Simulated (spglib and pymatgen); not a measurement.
Space group P4/mmm (No. 123); a = 2.5018 Å, b = 2.5018 Å, c = 18.1768 Å, α = 90.00°, β = 90.00°, γ = 90.00°

```
atom  site  symmetry       x       y       z
----  ----  --------  ------  ------  ------
Fe      2g       4mm  0.0000  0.0000  0.1044
Fe      2g       4mm  0.0000  0.0000  0.3013
Fe      1b     4/mmm  0.0000  0.0000  0.5000
Fe      1c     4/mmm  0.5000  0.5000  0.0000
Ni      2h       4mm  0.5000  0.5000  0.2029
Ni      2h       4mm  0.5000  0.5000  0.4002
```

**Question.** What layers does a cut along (001) meet, and what is the surface unit cell?

**Answer.** Surface mesh 2.502 Å × 2.502 Å, angle 90.0°, area 6.26 Å². The stacking repeats (up to a lateral shift) every 18.177 Å. Layers (atoms within 0.1 Å grouped), per mesh:

| layer | height (Å) | atoms | gap to next (Å) |
|---|---|---|---|
| 1 | 0.00 | Fe | 1.79 |
| 2 | 1.79 | Ni | 1.79 |
| 3 | 3.58 | Fe | 1.80 |
| 4 | 5.38 | Ni | 1.81 |
| 5 | 7.19 | Fe | 1.81 |
| 6 | 9.01 | Ni | 1.80 |
| 7 | 10.80 | Fe | 1.79 |
| 8 | 12.59 | Ni | 1.79 |
| 9 | 14.38 | Fe | 1.90 |
| 10 | 16.28 | Fe | 1.90 |

Structure: Materials Project mp-1225009, relaxed with DFT. Worked out with spglib and pymatgen to 0.01 Å.
